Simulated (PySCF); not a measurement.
Gas-phase reaction: Sb₄ + 6 I₂ → 4 SbI₃

Energies from PySCF (xtb for GFN2), thermal terms from the rigid-rotor harmonic-oscillator model, ideal gas at 1 bar. † marks an energy on the PBE0/def2-TZVP geometry and frequencies; other levels use their own. MP2 and CCSD(T) freeze the core. All species are closed-shell singlets. I, Sb: scalar-relativistic def2 core potential, no spin-orbit coupling. MP2 isn't extrapolated to the basis-set limit. CCSD(T) isn't extrapolated to the basis-set limit.

| level | ΔH°(298 K), kJ |
|---|---|
| BLYP/def2-TZVP† | ? |
| CCSD(T)/def2-SVP† | -677 |
| GFN2-xTB | -1111 |
| HF/def2-TZVP† | -724 |
| M06-2X/def2-TZVP† | ? |
| MP2/def2-SVP† | -701 |
| MP2/def2-TZVPP† | -699 |
| PBE/def2-SVP | ? |
| PBE0/def2-QZVP† | ? |
| r2SCAN/def2-TZVP† | -768 |
| LDA/def2-TZVP† | -774 |

Question: What belongs in the gaps?

Answer: 
- BLYP/def2-TZVP†, ΔH°(298 K), kJ: -686
- M06-2X/def2-TZVP†, ΔH°(298 K), kJ: -784
- PBE/def2-SVP, ΔH°(298 K), kJ: -748
- PBE0/def2-QZVP†, ΔH°(298 K), kJ: -711
